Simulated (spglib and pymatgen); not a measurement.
```cif
data_Li15Tl6
_chemical_formula_sum 'Li15 Tl6'
_space_group_name_H-M_alt 'R-3m :H'
_space_group_IT_number 166
_space_group_name_Hall '-R 3 2"'
_cell_length_a 4.68742
_cell_length_b 4.68742
_cell_length_c 20.27391
_cell_angle_alpha 90.000
_cell_angle_beta 90.000
_cell_angle_gamma 120.000
loop_
_atom_site_label
_atom_site_type_symbol
_atom_site_symmetry_multiplicity
_atom_site_Wyckoff_symbol
_atom_site_fract_x
_atom_site_fract_y
_atom_site_fract_z
_atom_site_occupancy
Li1 Li 3 b 0.00000 0.00000 0.50000 1
Li2 Li 6 c 0.00000 0.00000 0.35416 1
Li3 Li 6 c 0.00000 0.00000 0.21300 1
Tl1 Tl 6 c 0.00000 0.00000 0.07458 1
```

Q: How many optical modes are there at Γ, of which symmetry, and which show in IR and Raman spectra?

A: Point group -3m, 7 atoms in the primitive cell, 21 modes. Γ = 3A1g + 3Eg + 4A2u + 4Eu. Acoustic: A2u + Eu. IR active: 3A2u + 3Eu. Raman active: 3A1g + 3Eg. Silent: none. (Labels as in phonopy's character tables, standard setting.)

Structure: Materials Project mp-12283, relaxed with DFT. (spglib and pymatgen; tolerance 0.01 Å.)
